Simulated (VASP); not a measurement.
# SnPHO3: formation energy of a vacancy on the Sn site, part 10 of 11

Aim: the formation energy and local structure of a vacancy on the Sn site in SnPHO3. The start is a cell from a database of measured crystal structures.

VASP 6.6.1, plane waves and PAW; the level of theory is named at each step.

So far. Step 6 (Reference Sn): The run ended after 10 ionic steps, 0.028 eV below its first step, once forces and stress met EDIFFG = -0.02. Step 6 (Reference Sn): Energy at zero smearing: -7.59319 eV.

### 11. The defect cell, charge -1

Level of this step: PBE, spin-polarised, with small moments to start from; plane waves and PAW (Sn, P, O, H) (VASP).

This cell carries charge -1, set by NELECT and balanced by a uniform background.

INCAR

```
SYSTEM = Sn3P4H4O12
PREC = Normal
ENCUT = 400
EDIFF = 1E-05
NELM = 120
ISMEAR = 0
SIGMA = 0.05
LREAL = Auto
ALGO = Fast
GGA = PE
NELECT = 109
NBANDS = 91
ISPIN = 2
MAGMOM = 0 0 0 0 0 0 0 0.6 0 0.6 0 0 0 0.6 0 0 0.6 0 0 0 0 0 0
LORBIT = 11
LWAVE = True
LCHARG = .FALSE.
NCORE = 4
IBRION = 2
NSW = 50
ISIF = 2
EDIFFG = -0.03
POTIM = 0.4
MAXMIX = 40
ISYM = 0
```

POSCAR

```
Sn3P4H4O12
1.0
    3.6147155195     -6.4159571026      0.0421523445
    3.6147155195      6.4159571026      0.0421523445
   -4.8189914708      0.0000000000      8.3093267874
Sn P O H
3 4 12 4
Direct
    0.9788492600      0.2596444200      0.7947026300
    0.2596444200      0.9788492600      0.0447026300
    0.2596444200      0.9788492600      0.5447026300
    0.3542087300      0.6350912900      0.1927662600
    0.3542087300      0.6350912900      0.6927662600
    0.6350912900      0.3542087300      0.4427662600
    0.6350912900      0.3542087300      0.9427662600
    0.2114886100      0.5999860300      0.2880297200
    0.2034608400      0.5950686100      0.7868263000
    0.5928659100      0.1991178900      0.0376545000
    0.5950686100      0.2034608400      0.5368263000
    0.4269757300      0.8542924000      0.1635240200
    0.4269757300      0.8542924000      0.6635240200
    0.8670106300      0.4338067700      0.4188907200
    0.8542924000      0.4269757300      0.9135240200
    0.2398534400      0.4086556300      0.0415803900
    0.2450591600      0.4200105700      0.5427866700
    0.4052548300      0.2364318100      0.2939851400
    0.4086556300      0.2398534400      0.7915803900
    0.5700941600      0.6930854900      0.2921654000
    0.5700941600      0.6930854900      0.7921654000
    0.6930854900      0.5700941600      0.0421654000
    0.6930854900      0.5700941600      0.5421654000
```

KPOINTS

```
Automatic mesh
0
Gamma
2 2 2
0 0 0
```

The projector-augmented-wave data sets are Sn, P, O and H (PBE family, release 64).

Launch:

```bash
> mpirun -np 4 vasp_std
```

The program printed:

```text
[... set-up lines as in an earlier step ...]
 entering main loop
       N       E                     dE             d eps       ncg     rms          rms(c)
DAV:   1     0.583984413448E+03    0.58398E+03   -0.43489E+04  2944   0.850E+02
DAV:   2    -0.101593331893E+03   -0.68558E+03   -0.65387E+03  3663   0.231E+02
DAV:   3    -0.157862473172E+03   -0.56269E+02   -0.55561E+02  3616   0.685E+01
DAV:   4    -0.158608953948E+03   -0.74648E+00   -0.74454E+00  3600   0.854E+00
DAV:   5    -0.158620711032E+03   -0.11757E-01   -0.11753E-01  3584   0.101E+00BRMIX: very serious problems
 the old and the new charge density differ
 old charge density:   108.00000 new  109.00000
    0.414E+01
RMM:   6    -0.137609508842E+03    0.21011E+02   -0.54278E+01  2912   0.195E+01    0.179E+01
RMM:   7    -0.137958048714E+03   -0.34854E+00   -0.51897E+00  2912   0.616E+00    0.108E+01
RMM:   8    -0.137807779361E+03    0.15027E+00   -0.17236E+00  2912   0.337E+00    0.698E+00
RMM:   9    -0.137385085142E+03    0.42269E+00   -0.44057E-01  2912   0.202E+00    0.227E+00
[...]
RMM:  28    -0.137293602302E+03   -0.59963E-03   -0.32017E-04  2949   0.892E-02    0.513E-02
RMM:  29    -0.137293591041E+03    0.11261E-04   -0.38981E-05  2466   0.281E-02    0.514E-02
RMM:  30    -0.137293595071E+03   -0.40300E-05   -0.10477E-05  2084   0.130E-02
   1 F= -.13729360E+03 E0= -.13728472E+03  d E =-.137294E+03  mag=    -0.0087
[... from here on, the cycles between the ionic steps are left out ...]
   2 F= -.13686433E+03 E0= -.13685751E+03  d E =0.429262E+00  mag=     0.0621
   5 F= -.13772877E+03 E0= -.13772172E+03  d E =-.152185E+00  mag=     0.1096
   9 F= -.13787805E+03 E0= -.13787260E+03  d E =-.662710E-01  mag=     0.7191
  13 F= -.13805777E+03 E0= -.13805352E+03  d E =-.119661E+00  mag=     0.8016
  17 F= -.13817315E+03 E0= -.13816762E+03  d E =-.101577E+00  mag=     0.1493
  21 F= -.13845592E+03 E0= -.13845432E+03  d E =-.105665E+00  mag=    -0.0003
  25 F= -.13857729E+03 E0= -.13857725E+03  d E =-.540197E-01  mag=    -0.0005
  29 F= -.13864588E+03 E0= -.13864587E+03  d E =-.339287E-01  mag=     0.0000
  33 F= -.13873525E+03 E0= -.13873525E+03  d E =-.280805E-01  mag=     0.0000
  37 F= -.13876147E+03 E0= -.13876147E+03  d E =-.253378E-01  mag=    -0.0000
  41 F= -.13880332E+03 E0= -.13880332E+03  d E =-.323318E-01  mag=    -0.0000
  45 F= -.13884858E+03 E0= -.13884858E+03  d E =-.112187E-01  mag=     0.0000
  49 F= -.13887977E+03 E0= -.13887977E+03  d E =-.853481E-02  mag=     0.0000
  50 F= -.13888407E+03 E0= -.13888407E+03  d E =-.128313E-01  mag=     0.0000
[...]
writing wavefunctions
```

Wall time 18 min (4 MPI ranks of Intel Xeon 6975P-C (Granite Rapids), shared host); peak memory 0.84 GiB.

Parts of OUTCAR (step 11):

```text
 spin component 1
 k-point     1 :       0.0000    0.0000    0.0000
  band No.  band energies     occupation
    ...
     51      -0.8573      1.00000
     52      -0.5981      1.00000
     53      -0.5192      1.00000
     54      -0.2248      1.00000
     55       0.1358      1.00000
     56       4.2573      0.00000
     57       4.4684      0.00000
     58       4.8593      0.00000
     59       5.0651      0.00000
     60       5.4040      0.00000
    ...

 k-point     2 :       0.5000   -0.0000   -0.0000
  band No.  band energies     occupation
    ...
     50      -1.0109      1.00000
     51      -0.6881      1.00000
     52      -0.6128      1.00000
     53      -0.5492      1.00000
     54      -0.0595      1.00000
     55       0.5640      0.00000
     56       4.2875      0.00000
     57       4.4938      0.00000
     58       4.7990      0.00000
     59       5.1559      0.00000
    ...

  Total       -7.2546302     -0.2003395     -1.7920018      0.0878988     -1.7075851     -1.6044322
  in kB      -29.9548546     -0.8272153     -7.3992957      0.3629400     -7.0507332     -6.6248082
  external PRESSURE =     -12.7271218 kB  Pullay stress =       0.0000000 kB

 POSITION                                       TOTAL-FORCE (eV/Angst)
 -----------------------------------------------------------------------------------
      0.67698     -4.63453      6.72878        -0.052462      0.127123      0.010005
      4.37887      4.50620      0.48211         0.116421     -0.007314      0.099778
      1.72423      4.11171      4.33762        -0.070886      0.005530      0.008220
      2.71522      1.94679      1.73517         0.088980     -0.142074      0.115548
      0.11603      1.60239      5.83191         0.150331      0.006682     -0.012873
      1.55542     -1.66590      3.86063         0.170562      0.038920     -0.201964
     -1.02140     -1.80242      7.63336        -0.083089      0.042939     -0.065434
      1.77984      2.91936      2.48827        -0.030616     -0.053096     -0.000785
     -0.89510      2.46764      6.66220         0.094902     -0.105692      0.075824
      2.81207     -2.53000      0.25726        -0.058227     -0.002900     -0.039334
      0.39474     -2.58529      4.37186        -0.095899     -0.016324     -0.004872
      4.06982      2.58164      1.36455        -0.041140      0.055613     -0.015622
      1.40757      2.46190      5.53040        -0.088346     -0.139288     -0.126718
      2.94669     -2.30772      4.10969        -0.069440      0.086785      0.097839
[...]
-----------------------------------------------------------------------------------
    total drift:                               -0.006342     -0.012890      0.033256

  FREE ENERGIE OF THE ION-ELECTRON SYSTEM (eV)
  ---------------------------------------------------
  free  energy   TOTEN  =      -138.8840692766 eV

  energy  without entropy=     -138.8840692765  energy(sigma->0) =     -138.88406928

 magnetization (x)
# of ion       s       p       d       tot
------------------------------------------
    1        0.000  -0.000   0.000   0.000
    2        0.000   0.000   0.000   0.000
    3       -0.000  -0.000   0.000  -0.000
    4       -0.000  -0.000   0.000  -0.000
    5        0.000   0.000   0.000   0.000
    6       -0.000   0.000   0.000   0.000
    7       -0.000  -0.000   0.000  -0.000
    8       -0.000  -0.000   0.000  -0.000
    9       -0.000   0.000   0.000   0.000
   10        0.000   0.000   0.000   0.000
   11       -0.000  -0.000   0.000  -0.000
   12        0.000  -0.000   0.000  -0.000
   13       -0.000  -0.000   0.000  -0.000
[...]
--------------------------------------------------
tot          0.000  -0.000   0.000   0.000

[... 5 parts as in an earlier step ...]

[... 14 further parts left out ...]
[key lines of the parts left out:]
E-fermi :   0.3485
```

CONTCAR:

```
Sn3P4H4O12
   1.00000000000000
     3.6147155194999998   -6.4159571026000002    0.0421523445000000
     3.6147155194999998    6.4159571026000002    0.0421523445000000
    -4.8189914708000003    0.0000000000000000    8.3093267873999999
  Sn              P               O               H
     3     4    12     4
Direct
     0.9903471493100185    0.2680026644048478    0.8034031766981541
     0.2888755489032360    0.9912188682859995    0.0515261262892852
     0.2620997058531831    0.9029561086686044    0.5161078810288606
     0.3596017905000375    0.6630318071573464    0.2036339126396227
     0.3557634700457004    0.6055145069879343    0.6969748969831138
     0.6511529769978502    0.3915027384051936    0.4593253050942560
     0.6083685337979288    0.3274414912124292    0.9139018083372081
     0.2153017250907775    0.6703177307202394    0.2949626719699238
     0.2155689797472531    0.6001790285224962    0.7976357895915901
     0.6040271152629988    0.2096971902840048    0.0268328630583911
     0.6040663327744377    0.2011190543244954    0.5220544053628445
     0.4667101332800435    0.8690880459549772    0.1574424564497394
     0.4422068079315084    0.8259225361037039    0.6591327057099633
     0.9121682065854719    0.5524833693256512    0.4871572378365827
     0.8310479836995782    0.4239329011308712    0.8863964188886535
     0.2183724448818460    0.4190331725733020    0.0597512010937510
     0.2372221553383724    0.3731358770349705    0.5603620311439110
     0.4644231036380518    0.2770511734432249    0.2867004351303963
     0.3715680516749896    0.1697670985855025    0.7607827729382836
     0.5600127625522140    0.6970066435640796    0.3058800353874692
     0.5799557154577962    0.6899440239931360    0.8086412677918584
     0.6320078351468491    0.5321219392102329    0.9947099009135064
     0.6091904315298516    0.5337864301067342    0.5492514196626359
```

Step by step (22 of 50):

```tsv
step	energy less that of the first step (eV)	largest force (eV/Å)
1	0.0000	2.9703
3	-0.2830	0.9399
6	-0.5140	0.6120
8	-0.5782	0.4458
10	-0.6367	0.5493
13	-0.7642	0.9813
15	-0.7780	1.3827
17	-0.8796	1.0459
20	-1.1511	0.5864
22	-1.2197	0.5777
24	-1.2803	0.5079
27	-1.3184	0.6212
29	-1.3523	0.5620
31	-1.4136	1.0465
34	-1.4425	0.3959
36	-1.4729	0.3960
38	-1.4774	0.7167
41	-1.5097	0.6460
43	-1.5315	0.3723
45	-1.5550	0.3247
48	-1.5776	0.2790
50	-1.5905	0.2672
```

The atoms that moved most (Å):

```tsv
atom	dx	dy	dz	length
O14	0.263	0.472	0.574	0.788
Sn3	-0.128	-0.503	-0.241	0.572
H23	-0.469	0.305	0.054	0.562
O8	0.235	0.427	0.061	0.491
H22	-0.129	0.148	-0.398	0.444
O18	0.396	-0.119	-0.056	0.417
O19	-0.239	-0.212	-0.260	0.412
O17	-0.282	-0.250	0.144	0.404
```

The relaxed structure:

```xyz
23
Lattice="3.6147 -6.4160 0.0422 3.6147 6.4160 0.0422 -4.8190 0.0000 8.3093" Properties=species:S:1:pos:R:3 pbc="T T T"
Sn    0.6770   -4.6345    6.7288
Sn    4.3789    4.5062    0.4821
Sn    1.7242    4.1117    4.3376
P     2.7152    1.9468    1.7352
P     0.1160    1.6024    5.8319
P     1.5554   -1.6659    3.8606
P    -1.0214   -1.8024    7.6334
O     1.7798    2.9194    2.4883
O    -0.8951    2.4676    6.6622
O     2.8121   -2.5300    0.2573
O     0.3947   -2.5853    4.3719
O     4.0698    2.5816    1.3645
O     1.4076    2.4619    5.5304
O     2.9467   -2.3077    4.1097
O     0.2649   -2.6120    7.4183
O     2.0161    1.2874    0.5234
O    -0.4941    0.8720    4.6820
O     1.2986   -1.2022    2.4135
O    -1.7094   -1.2947    6.3444
H     3.0697    0.8789    2.5946
H     0.6935    0.7057    6.7728
H     4.2335   -0.6409    0.0051
H     1.4847   -0.4838    4.6121
```

The run used up its steps with a largest force of 0.27 eV/Å at its last finished step, so it is continued.

[end of part 10 of 11]

[Lines on the potential files, build, host, timing and source positions are cut from VASP's logs without a mark.]

[Logs are printed without paths, hosts, clocks, repeated set-up lines and the standing remarks that a program may print on its own settings, such as how far it seeks lower states.]

[Hosts, paths, dates, database ids (printed as entryN), source tags and the programs' standing remarks are cut or masked in the printed files.]

[In band tables of VASP the shares of atoms and orbitals are scaled to a sum of 1 inside the atoms' spheres.]

[Runs that stopped without an error message from VASP are left out.]
